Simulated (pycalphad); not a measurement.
An equivalent pycalphad script:

```python
from pycalphad import Database, equilibrium, calculate, variables as v
import numpy as np
db = Database('COST507.tdb')
comps = ['TI', 'FE', 'VA']
phases = ['BCC_A2', 'FCC_A1', 'FETI', 'HCP_A3', 'LAVES_C14', 'LIQUID']
eq = equilibrium(db, comps, phases, {v.X('FE'): 0.828, v.T: np.arange(2150, 499, -75), v.P: 101325, v.N: 1}, output=['HM', 'SM'])
```

All values are pycalphad results on the COST 507 light-alloy database (1999) (1 atm), not direct measurements. The database dates from 1999; later assessments differ in places, in temperatures and in the compounds included. Phase fractions are per mole of atoms. Diffusion is slow at the low end, where real alloys seldom reach equilibrium.

Results at three of the temperatures:

```
T = 1700.00 K, P = 101325 Pa, N = 1 mol of atoms
G = -111808 J/mol, H = 56677 J/mol, S = 99.11 J/(mol K)  (SER reference)
chemical potentials (J/mol): Ti -159490, Fe -101903
phase             fraction      x(Ti)      x(Fe)
LIQUID              1.0000     0.1720     0.8280
```

```
T = 1325.00 K, P = 101325 Pa, N = 1 mol of atoms
G = -79193 J/mol, H = 23907 J/mol, S = 77.81 J/(mol K)  (SER reference)
chemical potentials (J/mol): Ti -136908, Fe -67204
phase             fraction      x(Ti)      x(Fe)
LAVES_C14           0.5335     0.2704     0.7296
BCC_A2              0.4665     0.0595     0.9405
```

```
T = 800.00 K, P = 101325 Pa, N = 1 mol of atoms
G = -43249 J/mol, H = 2575 J/mol, S = 57.28 J/(mol K)  (SER reference)
chemical potentials (J/mol): Ti -107239, Fe -29956
phase             fraction      x(Ti)      x(Fe)
LAVES_C14           0.5287     0.3191     0.6809
BCC_A2              0.4713     0.0070     0.9930
```

Changes of the phase set, refined by bisection:

```csv
T (°C),phases above,phases below
1323.0,LIQUID,LAVES_C14 + LIQUID
1291.2,LAVES_C14 + LIQUID,BCC_A2 + LAVES_C14
```

Database names, with the compositions (at.%) that they take in these runs: LAVES_C14: Fe 67-73 Ti 27-33. BCC_A2 is bcc.
